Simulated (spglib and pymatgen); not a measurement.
# Sr3AlAs3: one structure

Space group Cmce (No. 64); a = 19.221 Å, b = 6.599 Å, c = 12.748 Å, α = β = γ = 90.00°

```json
[
 {"atom": "Sr", "site": "8f", "symmetry": "m..", "x": "0.0000", "y": "0.1747", "z": "0.3491"},
 {"atom": "Sr", "site": "16g", "symmetry": "1", "x": "0.1770", "y": "0.3121", "z": "0.1311"},
 {"atom": "Al", "site": "8d", "symmetry": "2..", "x": "0.0848", "y": "0.0000", "z": "0.0000"},
 {"atom": "As", "site": "8f", "symmetry": "m..", "x": "0.0000", "y": "0.2085", "z": "0.1020"},
 {"atom": "As", "site": "16g", "symmetry": "1", "x": "0.3415", "y": "0.2962", "z": "0.1199"}
]
```

**Question.** Which lines does a powder of this crystal give with neutron radiation (λ = 1.5401 Å)?

**Answer.** Simulated powder pattern, neutron, λ = 1.5401 Å (kinematic, ideal powder, no thermal factors, coherent scattering alone; the 30 strongest lines at most, above 1 %, up to 2θ = 90°):

```csv
2θ (°),d (Å),I/Imax (%),hkl
26.99,3.299,49,(020)
27.82,3.203,78,(600)
27.96,3.187,73,(004)
29.43,3.031,37,(221)
33.65,2.660,24,(421)
34.20,2.619,19,(314)
35.66,2.515,18,(223)
39.15,2.298,71,(620)
39.26,2.292,68,(024)
39.85,2.259,100,(604)
45.91,1.974,16,(225)
47.29,1.920,17,(821)
48.80,1.864,52,(624)
52.49,1.741,15,(533)
57.04,1.613,23,(241)
57.47,1.602,24,(12 0 0)
57.80,1.593,20,(008)
59.63,1.549,19,(441)
60.94,1.519,17,(243)
61.52,1.506,22,(318)
65.10,1.431,22,(12 0 4)
65.33,1.427,18,(608)
68.35,1.371,15,(245)
69.42,1.352,18,(841)
71.82,1.313,37,(12 2 4)
72.04,1.310,33,(628)
75.78,1.254,15,(918)
85.95,1.130,16,(12 0 8)
88.29,1.106,18,(13 3 5)+(952)
89.49,1.094,18,(11 3 7)
```

The structure is the DFT-relaxed one (GGA, GGA+U or r2SCAN) of Materials Project entry mp-1192533. By spglib and pymatgen, symprec 0.01 Å.
